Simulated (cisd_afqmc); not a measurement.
Input (AFQMC/CISD/cc-pVTZ; cisd_afqmc is a phaseless AFQMC code with CISD trial states that reads the integrals written by the unnamed code):

Input for the unnamed code:
```python
import cisd_afqmc

open("ham.yaml", "w").write("""\
crystal:
  periodic: [false, false, false]
  atoms:
    - {symbol: N, position_ang: [-0.00000000, -0.00000000, -1.84027993]}
    - {symbol: C, position_ang: [-0.00000000, -0.00000000, -0.68801003]}
    - {symbol: C, position_ang: [0.00000000, 0.00000000, 0.68801003]}
    - {symbol: N, position_ang: [0.00000000, 0.00000000, 1.84027993]}
basis:
  gaussian:
    orbitals: cc-pVTZ
magnetization: {spin_polarized: false}
correlation: {method: ccsd, electrons: outside_noble_gas, hamiltonian_folder: ham}
""")
rep = cisd_afqmc.dft("ham.yaml")
e_ccsd = rep["correlation"]["coupled_cluster"]["energy"]["hartree"]
out = cisd_afqmc.run("ham", e_ccsd, trial="CISD", walkers=1000, populations=1, threads=12, dt=0.005, steps=40, early=24, settle=10, least=100,
    cut=5e-5, rank_cut=2e-4, target=0.0004, seconds=1500, seed=4, memory=62639, gpu=True)
```

Output:

```
orbitals 116, occupied [9], factors 625 of 724, rank of the doubles 405 of 963
E(HF) = -184.649680
E(CCSD) on the cut factors = -185.314932, shift to the whole factors 0.000001
Energy of the trial state on the determinant = -185.314947
  tau behind 7.2 of longer steps, mean of the populations' last blocks
   2.0  -185.35280
   4.0  -185.35307
   6.0  -185.35313
   8.0  -185.35544
  10.0  -185.35922
  12.0  -185.35275
  14.0  -185.35490
  16.0  -185.35945
  18.0  -185.35661
  20.0  -185.35348
  22.0  -185.35117
  24.0  -185.35642
  26.0  -185.35822
  28.0  -185.35870
  30.0  -185.35695
  32.0  -185.35567
  34.0  -185.35404
  36.0  -185.35492
  38.0  -185.35266
  40.0  -185.35625
  42.0  -185.35357
  44.0  -185.36175
  46.0  -185.35553
  48.0  -185.36112
  50.0  -185.35775
  52.0  -185.35673
  54.0  -185.35323
  56.0  -185.35623
  58.0  -185.35518
  60.0  -185.35438
  62.0  -185.35228
  64.0  -185.35233
  66.0  -185.35585
  68.0  -185.35746
  70.0  -185.35518
  72.0  -185.35518
  74.0  -185.35938
blocks 368 (0 outliers left out), error by blocks joined: 1: 0.00026, 2: 0.00031, 4: 0.00038, 8: 0.00039, 16: 0.00036
E(AFQMC/CISD) = -185.35573 +/- 0.00039
```
